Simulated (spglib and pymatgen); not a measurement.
Film: Tm(NiGe)2, I4/mmm (No. 139), a = b = 4.0078 Å, c = 9.6687 Å, α = β = γ = 90.00°.

Substrate: GaAs, F-43m (No. 216), a = b = c = 5.7502 Å, α = β = γ = 90.00°; face (110).

How well do low-index faces of Tm(NiGe)2 match GaAs (110)? Give a small common cell within about 3 % in length and 1 % in angle.

Several could match; the one computed here: lattice matching after Zur and McGill, cells up to 250 Å², about 3 % in length and 1 % in angle, strain as put on the film; geometry alone, chemistry at the interface ignored.

```tsv
film face	film meshes	substrate meshes	area (Å²)	side 1 (Å)	side 2 (Å)	angle (°)	strain 1 (%)	strain 2 (%)
(001)	7	5	116.9	4.07	28.75	90.0	+1.5	+2.5
(100)	3	5	116.9	4.07	28.75	90.0	+1.5	-0.9
(110)	6	7	163.7	5.75	28.46	90.0	+2.6	-3.0
(101)	10	9	210.4	4.07	51.75	90.0	+1.5	-1.1
```

GaAs: The structure is the DFT-relaxed one (GGA, GGA+U or r2SCAN) of Materials Project entry mp-2534.

Structure: Materials Project mp-4195, relaxed with DFT. Analysis: spglib and pymatgen, 0.01 Å.
